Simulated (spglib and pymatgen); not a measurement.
ZrHg3(SeCl3)2 structure problem

```
CELL_PARAMETERS angstrom
      6.78593     0.00000     0.00000
      0.00000     7.73231     0.00000
     -0.41686     0.00000    13.49725
ATOMIC_POSITIONS crystal
  Zr 0.50000 0.50000 0.50000
  Zr 0.50000 0.00000 0.00000
  Hg 0.99315 0.29436 0.73914
  Hg 0.00685 0.70564 0.26086
  Hg 0.00685 0.79436 0.76086
  Hg 0.99315 0.20564 0.23914
  Hg 0.00000 0.50000 0.00000
  Hg 0.00000 0.00000 0.50000
  Se 0.17898 0.46292 0.16899
  Se 0.82102 0.53708 0.83101
  Se 0.82102 0.96292 0.33101
  Se 0.17898 0.03708 0.66899
  Cl 0.19083 0.35106 0.44177
  Cl 0.80917 0.64894 0.55823
  Cl 0.80917 0.85106 0.05823
  Cl 0.19083 0.14894 0.94177
  Cl 0.63658 0.22194 0.56557
  Cl 0.36342 0.77806 0.43443
  Cl 0.36342 0.72194 0.93443
  Cl 0.63658 0.27806 0.06557
  Cl 0.64849 0.05050 0.83592
  Cl 0.35151 0.94950 0.16408
  Cl 0.35151 0.55050 0.66408
  Cl 0.64849 0.44950 0.33592
```

### Question
Compute the reciprocal basis b1, b2, b3 (a_i·b_j = 2π δ_ij).

### Answer
rows in 1/Å:
```
0.9259  0.0000  0.0286
0.0000  0.8126  0.0000
0.0000  0.0000  0.4655
```

Zone volume 0.3502 Å⁻³.

### Question
How many irreducible k-points remain of a Γ-centred 7×6×4 mesh, with time reversal?

### Answer
60 of 168.

The structure is the DFT-relaxed one (GGA, GGA+U or r2SCAN) of Materials Project entry mp-570520. By spglib and pymatgen, symprec 0.01 Å.
